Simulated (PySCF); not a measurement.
Gas-phase reaction: 5 SnCl2 + 3 HCl = SnH3Cl + 4 SnCl3

Energies from PySCF (xtb for GFN2), thermal terms from the rigid-rotor harmonic-oscillator model, ideal gas at 1 bar. † marks an energy on the PBE0/def2-TZVP geometry and frequencies; other levels use their own. MP2 and CCSD(T) freeze the core. Open shells (unrestricted): SnCl3 (multiplicity 2); the rest are closed-shell singlets. GFN2 has no spin-polarisation term. B3LYP is the form with VWN-RPA correlation. Sn: scalar-relativistic def2 core potential, no spin-orbit coupling. SnH3Cl, SnCl3: computed as isolated molecules; such fragments, hydroxides, amides, oligomers or adducts are transient or little studied in the gas. MP2 isn't extrapolated to the basis-set limit; its ΔH°(298 K) is 163.7 kJ in def2-SVP and 282.0 kJ in def2-TZVPP. CCSD(T) isn't extrapolated to the basis-set limit. The harmonic model lacks anharmonicity and excited electronic states, which grow with temperature; levels with a mode under 35 cm⁻¹ are left out. Soft modes under 120 cm⁻¹ make the harmonic entropy rough for SnCl2, SnCl3.

ΔH° and ΔS° at 298 K: B3LYP/def2-TZVP† 301 kJ, -408 J/K; BLYP/def2-TZVP† 339 kJ, -408 J/K; CCSD(T)/def2-SVP† 210 kJ, -408 J/K; GFN2-xTB 451 kJ, -365 J/K; MP2/def2-TZVPP† 282 kJ, -408 J/K; PBE/def2-SVP 224 kJ, -398 J/K.

Problem. With the heat capacities included, give log10 K (1 bar) at 800, 1200, 1800, 2000, 2500 K from B3LYP/def2-TZVP†, BLYP/def2-TZVP†, CCSD(T)/def2-SVP†, GFN2-xTB, MP2/def2-TZVPP†, PBE/def2-SVP.

Solution. 
```
T (K)  B3LYP/def2-TZVP†  BLYP/def2-TZVP†  CCSD(T)/def2-SVP†  GFN2-xTB  MP2/def2-TZVPP†  PBE/def2-SVP
-----  ----------------  ---------------  -----------------  --------  ---------------  ------------
800               -40.6            -43.0              -34.6     -48.0            -39.3         -35.0
1200              -33.6            -35.2              -29.6     -37.7            -32.7         -29.6
1800              -28.6            -29.7              -26.0     -30.5            -28.1         -25.7
2000              -27.6            -28.5              -25.2     -29.0            -27.1         -24.9
2500              -25.6            -26.4              -23.7     -26.2            -25.2         -23.4
```
